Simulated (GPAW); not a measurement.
Computed results, one entry a study.

**Quasiparticle gap of SnGeH2 (chair-type functionalised monolayer) in GPAW**

The cell holds 4 atoms: 1 Ge, 1 Sn and 2 H. Cell: a = 4.275 Å, b = 4.275 Å, c = 15.000 Å, α = 90.0°, β = 90.0°, γ = 120.0°. Vacuum lies along c.

```xyz
4
Lattice="4.2751 0.0000 0.0000 -2.1375 3.7023 0.0000 0.0000 0.0000 15.0000" Properties=species:S:1:pos:R:3
Ge    0.0000    2.4682    7.9735
Sn    2.1375    1.2341    7.1990
H     0.0000    2.4682    9.5294
H     2.1375    1.2341    5.4835
```

```
method               : DFT, LDA, plane waves, PAW (and 1 further level or step)
program              : GPAW 26.7.0
settings of one run  : cutoff 700 eV, GPAW PAW setups 1.2.1 data release, 6×6×1 k-mesh
cost                 : 4 runs, 5.1 min in all on 4 MPI ranks of Arm Neoverse V2, shared host (the runs of this entry)
notes                : Values taken over the cell’s volume include its vacuum. The start is a generated structure, not a measured one. Limits: no spin-orbit coupling. Bands and cutoff are finite, so the gap is not at the basis limit. The miss can reach some tenths of an eV and take either sign; the mesh is an error of its own. Mesh or cutoff lie under what a gap needs, so these runs test behaviour and cost; their gaps are not to be quoted.
LDA gap              : 0.85 eV, direct
G0W0 gap on the mesh : 1.93 eV
GW settings          : 6×6×1 mesh, 116 bands, screening to 36 eV, full frequency, Hilbert transform
known limits         : not at the basis limit; no spin-orbit coupling
```

G0W0 moves the gap on the mesh from 0.85 eV to 1.93 eV (+1.09 eV), with Z of 0.70 and 0.69 at the edges. Only 1 of the mesh's irreducible points was corrected, so a valley elsewhere could overtake.

[Paths, hosts, dates, memory and timing lines, banners, echoed tables and standing remarks are left out of the program output.]

[Logs are printed without paths, hosts, clocks, repeated set-up lines and the standing remarks that a program may print on its own settings, such as how far it seeks lower states.]

[Runs of the session that timed out or met a known fault of the program may be left out.]

[Hosts, paths, dates, database ids (printed as entryN), source tags and the programs' standing remarks are cut or masked in the printed files.]
